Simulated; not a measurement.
Output of an unnamed-code run (abridged):

```
WARN dft: RAYON_NUM_THREADS=1 ignored (pool sized by the plan → 1); use --threads N
Pseudopotentials: kind: paw
Pseudopotential: Ti, paw, valence charge 12
Pseudopotential: O, paw, valence charge 6
Crystal: 6 atoms, lattice volume = 61.802 Å³
Basis set: ecut = 420.4159175005146 eV, 1193 PW (Γ), exchange–correlation on 64×64×40 points (8 copies of the dense FFT grid, shifted against one another)
Bands: 30, of which v1, the nominal top of the filled ones, is band 24 counted from 1 (23 counted from 0)
Symmetry: 4 space group operations
Space group: Cmm2 (ITA 35), of the structure as read, at distance tolerance 4.0e-5 Å
k-points: 65 of 288 (time reversal used)
Initial density: superposition of atomic densities (neutral atoms: chi_scale 0, normalization atom), corrected by the library's trained network
Initial wavefunctions: pseudopotential atomic-orbital guess
Eigensolver: davidson
Functional: x = pbe(κ = 0.804, μ = 0.2195149727645171), c = pbe(β = 0.06672455060314922)
SCF iter   1: F=—  HF=-7277.253501 eV  |F-HF|=—  |Δ(HF+E_count)|=         —  Δρ=2.17e-3  dr2=1.77e-3  ethr=1.77e-3  ⟨swp⟩=5.1  Hψ=7812  notcnv=0
all-band conjugate gradients solve this SCF's bands
preconditioner: auto → Resta (q_TF=auto, 2.616 Å⁻¹)
SCF iter   2: F=—  HF=-7277.254209 eV  |F-HF|=—  |Δ(HF+E_count)|=   7.07e-4  Δρ=1.29e-3  dr2=5.25e-4  ethr=3.69e-6  ⟨swp⟩=2.5  Hψ=3846  notcnv=0
SCF iter   3: F=—  HF=-7277.254471 eV  |F-HF|=—  |Δ(HF+E_count)|=   2.62e-4  Δρ=6.39e-4  dr2=1.56e-4  ethr=1.09e-6  ⟨swp⟩=2.2  Hψ=2830  notcnv=0
SCF iter   4: F=—  HF=-7277.254615 eV  |F-HF|=—  |Δ(HF+E_count)|=   1.44e-4  Δρ=1.13e-4  dr2=7.50e-6  ethr=3.25e-7  ⟨swp⟩=2.1  Hψ=2806  notcnv=0
SCF iter   5: F=—  HF=-7277.254517 eV  |F-HF|=—  |Δ(HF+E_count)|=   9.85e-5  Δρ=4.33e-5  dr2=1.30e-6  ethr=1.56e-8  ⟨swp⟩=2.1  Hψ=2840  notcnv=0
SCF iter   6: F=—  HF=-7277.254517 eV  |F-HF|=—  |Δ(HF+E_count)|=   1.34e-7  Δρ=2.29e-5  dr2=3.24e-7  ethr=2.71e-9  ⟨swp⟩=2.0  Hψ=3085  notcnv=0
SCF iter   7: F=-7277.254517 eV  HF=-7277.254517 eV  |F-HF|=2.14e-8  |Δ(HF+E_count)|=   6.69e-8  Δρ=1.23e-5  dr2=8.93e-8  ethr=2.08e-10  ⟨swp⟩=7.1  Hψ=7828  notcnv=0
SCF 1 converged in 7 iterations: F = -7277.254517 eV  dr2 = 8.93e-8
SCF converged after 7 iterations
Free energy (F): -7277.254517 eV
Harris-Foulkes:  -7277.254517 eV  (|F-HF|=2.14e-8)
Internal energy: -7277.254517 eV  (E = F + TS)
E sigma→0 (E₀):  -7277.254517 eV
Fermi energy:    10.218589 eV
--- Per-component energies (eV) ---
  E_band       = -383.915839
  E_kinetic    = 1249.081599
  E_local      = -3070.135644  (includes V_loc(G=0)·N_el)
  E_nonlocal   = 196.576450
  E_hartree    = 1170.708666
  E_xc         = -493.298111
  E_vxc        = -624.816522  (∫ρ·V_xc dr)
  E_paw        = -2722.268970  (= ΣΔE_a)
  E_vpaw       = -476.042395  (= ΣTr[D̂ρ^β])
  E_aug_tail   = 0.010120  (compensation charges beyond the density's cutoff)
  E_ewald      = -3607.928626
  E_smearing   = -0.000000  (= −TS)
  E_closure    = -0.000000  (closes the sum)
  Σ components = -7277.254517   (vs F -7277.254517, Δ=0.00e0)
--- Forces (eV/Å), atoms counted from 1 ---
  atom   1  Ti    -0.00000000     0.00000000    -0.07479540
  atom   2  Ti    -0.00000000     0.00000000     0.01632437
  atom   3  O     -0.10273462    -0.10273462    -0.00907171
  atom   4  O     -0.12798862     0.12798862     0.03831542
  atom   5  O      0.12798862    -0.12798862     0.03831542
  atom   6  O      0.10273462     0.10273462    -0.00907171
  max |Σ_I F_I| component: 1.64e-5 eV/Å
--- Stress (GPa, compression-positive) ---
        8.014302      -0.180625      -0.000000
       -0.180625       8.014302      -0.000000
       -0.000000      -0.000000       7.531513
  P = ⅓ Tr σ = 7.8534 GPa (78.534 kbar)
  The stress holds the Pulay correction. Without it, at fixed plane waves, as pw.x and ABINIT print it: P = 7.1202 GPa
--- Band table (eV; the first three rows and the last of 65) ---
  k-point 0: bands = ["-47.5316", "-47.5044", "-23.8627", "-23.8601", "-23.6890", "-23.6806", "-23.6477", "-23.6085", "-8.9687", "-7.7853", "-7.0157", "-7.0090", "3.4805", "3.8853", "4.3082", "5.4131", "5.4163", "6.7281", "6.7309", "7.2851", [...]
  k-point 1: bands = ["-47.5250", "-47.4987", "-23.8443", "-23.8423", "-23.7170", "-23.6856", "-23.6814", "-23.6779", "-8.8025", "-7.6902", "-7.0958", "-7.0894", "3.7082", "4.0581", "4.4888", "5.2548", "5.2578", "6.8276", "7.0321", "7.0346", [...]
  k-point 2: bands = ["-47.5089", "-47.4849", "-23.8808", "-23.8536", "-23.7977", "-23.7974", "-23.6789", "-23.6735", "-8.3731", "-7.4834", "-7.2880", "-7.2823", "4.2884", "4.4758", "5.0170", "5.1476", "5.1509", "5.9385", "6.8202", "7.4935", [...]
  k-point 64: bands = ["-47.4857", "-47.4655", "-24.1030", "-24.0887", "-23.7242", "-23.7052", "-23.6965", "-23.6831", "-7.6517", "-7.6470", "-7.3613", "-7.3385", "4.5170", "4.5181", "4.6698", "4.7321", "5.6725", "5.7979", "6.5525", "6.5659", [...]
```

The structure:

```
CELL_PARAMETERS angstrom
      4.57623     0.00000     0.00000
      0.00000     4.57623     0.00000
      0.00000     0.00000     2.95112
ATOMIC_POSITIONS crystal
  Ti 0.00000 0.00000 0.01694
  Ti 0.50000 0.50000 0.50000
  O  0.30500 0.30500 0.00000
  O  0.80500 0.19500 0.50000
  O  0.19500 0.80500 0.50000
  O  0.69500 0.69500 0.00000
```

Problem. Write an input that gives this output.

Solution. Other spellings and defaults could give the same log, and not every line can be read from it. The input that was run (DFT, PBE, plane waves, default PAW files):

Input for the unnamed code:
```yaml
crystal:
  lattice:
    - [4.576230, 0.000000, 0.000000]
    - [0.000000, 4.576230, 0.000000]
    - [0.000000, 0.000000, 2.951120]
  atoms:
    - { symbol: Ti, position: [0.000000, 0.000000, 0.016943] }
    - { symbol: Ti, position: [0.500000, 0.500000, 0.500000] }
    - { symbol: O, position: [0.305000, 0.305000, 0.000000] }
    - { symbol: O, position: [0.805000, 0.195000, 0.500000] }
    - { symbol: O, position: [0.195000, 0.805000, 0.500000] }
    - { symbol: O, position: [0.695000, 0.695000, 0.000000] }
basis:
  ecutwfc: 30.9 Ry
kpoints:
  mp_grid: { grid: [6, 6, 8] }
hamiltonian:
  xc: pbe
  pseudopotentials: { kind: paw }
scf:
  occupations: { method: fermi_dirac, width: 0.0037 Ry }
output:
  forces: true
  eigenvalues: true
  stress: true
```

The starting cell has typed, rounded lattice constants, without a prior relaxation at this level. Its lattice was rescaled by up to half a per cent. One atom was moved a little off its site on purpose. With a pressure of about 8 GPa the cell is away from its equilibrium volume at this level. The unnamed code's pressure includes its estimate of the finite-basis (Pulay) stress. Without the estimate this run gives 7.12 GPa.

The unnamed code is an electronic-structure program.
